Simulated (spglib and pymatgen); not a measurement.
This cell was written in a non-standard basis with a shifted origin.

```xyz
32
Lattice="5.7178 0.0000 -5.7178 5.7178 5.7178 0.0000 0.0000 0.0000 11.4355" Properties=species:S:1:pos:R:3 pbc="T T T"
H      9.2985     5.6043     5.4704
H      6.4396     5.6043     2.6115
H      5.0102     1.3159     6.8999
H      3.5807     2.7454     8.3293
H      6.4396     2.7454     5.4704
H      5.0102     1.3159     1.1821
H      7.8691     4.1748     4.0410
H      7.8691     4.1748    -1.6768
Ni     6.8379     3.1437    -2.7079
Ni     8.9002     5.2060    -2.7079
Ni     3.9790     0.2848     2.2132
Ni     0.3236     0.2848     5.8687
Ni     3.9790     2.3471     0.1510
Ni     6.0413     2.3471     2.2132
Ni     3.1824     3.1437     5.0721
Ni     6.8379     5.2060    -0.6456
Ti     5.0102     1.3159    -2.3617
Ti     5.0102     3.4899     6.8999
Ti     5.6951     4.1748     4.0410
Ti     3.5807     2.7454     2.6115
Ti     5.0102     4.8597     1.1821
Ti     7.8691     4.1748     6.2150
Ti     7.8691     4.1748     1.8670
Ti     6.4396     5.6043     8.3293
Ti     4.3253     4.1748     9.7587
Ti     2.1513     0.6311     4.0410
Ti     2.8362     1.3159     6.8999
Ti     1.4664     1.3159     1.1821
Ti     9.2985     5.6043    -0.2473
Ti     6.4396     2.7454    -0.2473
Ti     5.0102     1.3159     4.7259
Ti     2.1513     2.0008     9.7587
```

**Question.** Reduce this cell to its standard setting and name the space group.

**Answer.** Cubic, point group m-3m, Pearson symbol cF128; the primitive cell holds 32 atoms. Sites, in one of the equivalent choices of origin:

Space group Fd-3m, origin choice 1 (No. 227); a = b = c = 11.4355 Å, α = β = γ = 90.00°

| atom | site | symmetry | x | y | z |
|---|---|---|---|---|---|
| Ti | 48f | 2.mm | 0.0000 | 0.0000 | 0.3099 |
| Ti | 16c | .-3m | 0.1250 | 0.1250 | 0.1250 |
| Ni | 32e | .3m | 0.3402 | 0.3402 | 0.3402 |
| H | 16d | .-3m | 0.6250 | 0.6250 | 0.6250 |
| H | 8b | -43m | 0.5000 | 0.5000 | 0.5000 |
| H | 8a | -43m | 0.0000 | 0.0000 | 0.0000 |

The structure is the DFT-relaxed one (GGA, GGA+U or r2SCAN) of Materials Project entry mp-644259. Analysis: spglib and pymatgen, 0.01 Å.
